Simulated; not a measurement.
Input and output of a self-consistent single point for MnIr₃ (P6_3/mmc, 8 atoms in the cell) (unnamed code).

Method of the run: PBEsol, default PAW files made with PBE (plane waves; the unnamed code).

The change in words: lattice scaled by 0.97. Reference geometry:
```yaml
crystal:
  lattice:
    - [5.42884, 0.00000, 0.00000]
    - [-2.71442, 4.70151, 0.00000]
    - [0.00000, 0.00000, 4.35435]
  atoms:
    - { symbol: Ir, position: [0.83920, 0.67840, 0.25000] }
    - { symbol: Ir, position: [0.16080, 0.83920, 0.75000] }
    - { symbol: Ir, position: [0.32160, 0.16080, 0.25000] }
    - { symbol: Ir, position: [0.16080, 0.32160, 0.75000] }
    - { symbol: Ir, position: [0.83920, 0.16080, 0.25000] }
    - { symbol: Ir, position: [0.67840, 0.83920, 0.75000] }
    - { symbol: Mn, position: [0.33333, 0.66667, 0.25000], spin: 4.0 }
    - { symbol: Mn, position: [0.66667, 0.33333, 0.75000], spin: 4.0 }
```
(The spins are starting values, not results.)

Reference input (self-consistent single point, DFT, PBEsol, plane waves, default PAW files made with PBE): basis.ecutwfc = 420 eV; kpoints.mp_grid.grid = 5 5 5; hamiltonian.xc = pbesol; hamiltonian.pseudopotentials = {kind: paw} (the program's default PAW files); magnetization.spin_polarized = true; scf.occupations.method = gaussian; scf.occupations.width = 0.1 eV. This run's input differs from it in these lines:

Input for the unnamed code:
```diff
@@ -3,14 +3,14 @@
   lattice:
-    - [5.428835, 0.000000, 0.000000]
-    - [-2.714417, 4.701509, 0.000000]
-    - [0.000000, 0.000000, 4.354346]
+    - [5.265970, 0.000000, 0.000000]
+    - [-2.632984, 4.560464, 0.000000]
+    - [0.000000, 0.000000, 4.223716]
   atoms:
-    - { symbol: Ir, position_ang: [2.714418, 3.189504, 1.088586] }
-    - { symbol: Ir, position_ang: [-1.404982, 3.945506, 3.265759] }
-    - { symbol: Ir, position_ang: [1.309435, 0.756003, 1.088586] }
-    - { symbol: Ir, position_ang: [0.000000, 1.512005, 3.265759] }
-    - { symbol: Ir, position_ang: [4.119400, 0.756003, 1.088586] }
-    - { symbol: Ir, position_ang: [1.404983, 3.945506, 3.265759] }
-    - { symbol: Mn, position_ang: [-0.000002, 3.134341, 1.088586], spin: 4.0 }
-    - { symbol: Mn, position_ang: [2.714420, 1.567168, 3.265759], spin: 4.0 }
+    - { symbol: Ir, position_ang: [2.632986, 3.093819, 1.055929] }
+    - { symbol: Ir, position_ang: [-1.362832, 3.827141, 3.167787] }
+    - { symbol: Ir, position_ang: [1.270152, 0.733323, 1.055929] }
+    - { symbol: Ir, position_ang: [0.000000, 1.466645, 3.167787] }
+    - { symbol: Ir, position_ang: [3.995818, 0.733323, 1.055929] }
+    - { symbol: Ir, position_ang: [1.362834, 3.827141, 3.167787] }
+    - { symbol: Mn, position_ang: [-0.000002, 3.040311, 1.055929], spin: 4.0 }
+    - { symbol: Mn, position_ang: [2.632988, 1.520153, 3.167787], spin: 4.0 }
 basis:
```

The program printed (abridged):

```
SCF iter   1: F=—  HF=-78532.766318 eV  |F-HF|=—  |Δ(HF+E_count)|=         —  Δρ=1.05e-1 (↑8.49e-2 ↓1.05e-1)  dr2=1.11e1  dr2_m=6.75e0  M=3.577 μB ∫|m|=4.670 μB  β_m=0.30  ethr=3.10e-3  ⟨swp⟩=5.3  Hψ=7981  notcnv=0  defer=44
Mixer restart at iter 1: flushing history
all-band conjugate gradients solve this SCF's bands
preconditioner: auto → Kerker (q_TF=auto, 2.851 Å⁻¹)
   [... lines left out ...]
SCF iter  13: F=—  HF=-78531.774295 eV  |F-HF|=—  |Δ(HF+E_count)|=   1.48e-8  Δρ=6.60e-7 (↑6.60e-7 ↓5.52e-7)  dr2=2.92e-9  dr2_m=1.12e-11  M=1.917 μB ∫|m|=2.957 μB  β_m=1.00  ethr=5.43e-12  ⟨swp⟩=2.1  Hψ=4432  notcnv=0  defer=229
SCF iter  14: F=-78531.774295 eV  HF=-78531.774295 eV  |F-HF|=5.22e-9  |Δ(HF+E_count)|=  4.37e-11  Δρ=1.09e-6 (↑9.21e-7 ↓1.09e-6)  dr2=5.55e-9  dr2_m=7.51e-12  M=1.917 μB ∫|m|=2.957 μB  ethr=2.21e-12  ⟨swp⟩=7.4  Hψ=7615  notcnv=0
SCF 1 converged in 14 iterations: F = -78531.774295 eV  dr2 = 5.55e-9
Magnetization: 1.9169 μB (66.9584 up, 65.0416 down)
Absolute magnetization: 2.9582 μB (∫|ρ↑−ρ↓|, with the PAW one-centre terms)
Spin contamination: 0.2880 ħ² per cell (⟨S²⟩ above its minimum at these occupations)
Per-site moments (μB) at R_I (Å): [(-0.06449805573891342, 1.0478754482660444), (-0.06449805573891351, 1.0478754482660444), (-0.0644980557389129, 1.0478754482660444), (-0.06449805573891317, 1.0478754482660444), (-0.06449805573891328, [...]
Free energy (F): -78531.774295 eV
Internal energy: -78531.737922 eV  (E = F + TS)
E sigma→0 (E₀):  -78531.756108 eV
Entropy (-TS):   -0.036374 eV (-4.547 meV/atom)
Fermi energy:    26.212237 eV
--- Forces (eV/Å), atoms counted from 1 ---
  atom   1  Ir    -0.00000038    -3.47174846     0.00000000
   [... lines left out ...]
  atom   8  Mn     0.00000000    -0.00000000     0.00000000
--- Stress (GPa, compression-positive) ---
       21.478252       0.000000       0.000000
        0.000000      21.478252       0.000000
        0.000000       0.000000      25.504817
  P = ⅓ Tr σ = 22.8204 GPa (228.204 kbar)
  The stress holds the Pulay correction. Without it, at fixed plane waves, as pw.x and ABINIT print it: P = 22.7450 GPa
```

The run converged in 14 iterations. Against the reference run the free energy rises by 53.4 meV/atom, the pressure goes from -7.28 to 22.82 GPa, the largest force goes from 2.145 to 3.472 eV/Å and the size of the net moment goes from 0.49 to 0.24 μB/atom.

The starting cell was generated: these elements placed on a structure prototype, without a prior relaxation; it need not be a known phase or ordering of this composition. For this run, on top of that: lattice scaled by 0.97. The magnetic order is the one reached from the typed start; others were not searched systematically. Forces in this geometry exceed 1 eV/Å. The unnamed code's pressure includes its estimate of the finite-basis (Pulay) stress.
